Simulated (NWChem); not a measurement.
|  | SMILES | formula | geometry optimised at |
|---|---|---|---|
| A | [NH2][Mo](=[O])(=[O])[F] | MoNH2O2F | PBE0/def2-SVP |
| B | C[S][AlH2] | CH5AlS | PBE0/def2-SVP |
| C | O[SiH2][SiH2]F | Si2H5OF | B3LYP/6-31G* (spherical d) |
| D | F/C=C\[Si@H](F)Cl | C2H3ClF2Si | PBE0/def2-SVP |

**Question.** Rank by dipole moment, lowest first, as NWChem gives it at PBE/def2-SVP; def2 core potentials past Kr. Flexible species stand in one conformer each, which need not be the lowest.

**Answer.** C (0.43 D), B (1.46 D), D (2.37 D), A (3.84 D)
